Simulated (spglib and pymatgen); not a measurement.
Tb$_{5}$Ge$_{3}$C: one structure

This cell was written in a non-standard basis with a shifted origin.

```
CELL_PARAMETERS angstrom
      8.54582     0.00000     0.00000
    -12.81873     7.40090    -6.49645
      8.54582     0.00000     6.49645
ATOMIC_POSITIONS crystal
  C  0.47812 0.56389 0.84994
  C  0.97812 0.56389 0.34994
  Ge 0.13639 0.56389 0.59994
  Ge 0.63639 0.97216 0.50821
  Ge 0.72812 0.97216 0.00821
  Ge 0.31985 0.15562 0.19167
  Ge 0.22812 0.15562 0.69167
  Ge 0.81985 0.56389 0.09994
  Tb 0.22812 0.78635 0.32240
  Tb 0.45058 0.56389 0.09994
  Tb 0.95058 0.78635 0.82240
  Tb 0.31145 0.23055 0.01661
  Tb 0.14479 0.89722 0.18328
  Tb 0.72812 0.34143 0.37748
  Tb 0.50566 0.56389 0.59994
  Tb 0.64479 0.89722 0.68328
  Tb 0.81145 0.23055 0.51661
  Tb 0.00566 0.34143 0.87748
```

Q: What is the symmetry of this crystal? Give space group, standard cell and sites.

A: Hexagonal, point group 6/mmm, Pearson symbol hP18; the primitive cell holds 18 atoms. Sites, in one of the equivalent choices of origin:

Space group P6₃/mcm (No. 193); a = 8.546 Å, b = 8.546 Å, c = 6.496 Å, α = 90.00°, β = 90.00°, γ = 120.00°

```json
[
 {"atom": "Tb", "site": "4d", "symmetry": "3.2", "x": "0.3333", "y": "0.6667", "z": "0.0000"},
 {"atom": "Tb", "site": "6g", "symmetry": "m2m", "x": "0.2225", "y": "0.2225", "z": "0.2500"},
 {"atom": "Ge", "site": "6g", "symmetry": "m2m", "x": "0.5917", "y": "0.5917", "z": "0.2500"},
 {"atom": "C", "site": "2b", "symmetry": "-3.m", "x": "0.0000", "y": "0.0000", "z": "0.0000"}
]
```

The structure is the DFT-relaxed one (GGA, GGA+U or r2SCAN) of Materials Project entry mp-1105792. (spglib and pymatgen; tolerance 0.01 Å.)
